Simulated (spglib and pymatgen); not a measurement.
# HoAs: a form to analyse

HoAs has the cubic space group Fm-3m (No. 225), the rock salt structure, Pearson symbol cF8. Conventional cell: a = b = c = 5.779 Å, α = β = γ = 90.00°. Ho on 4b is surrounded by 6 As at 2.889 Å (octahedral). As on 4a has 6 Ho at 2.889 Å (octahedral). (Neighbours: up to the widest gap in distance over summed covalent radii, below 1.35, at either atom; cation-cation contacts left out.)

**Question.** List the strongest reflections for Fe Kα radiation (λ = 1.93735 Å).

**Answer.** Simulated powder pattern, Fe Kα, λ = 1.93735 Å (kinematic, ideal powder, no thermal factors, no anomalous dispersion; the 30 strongest lines at most, above 1 %, up to 2θ = 90°):

```csv
2θ (°),I/Imax (%),hkl
33.76,24,(111)
39.18,100,(200)
56.60,72,(220)
67.55,12,(311)
71.00,25,(222)
84.21,13,(400)
```

Coordinates from mp-295 of the Materials Project (computed, not measured). (spglib and pymatgen; tolerance 0.01 Å.)
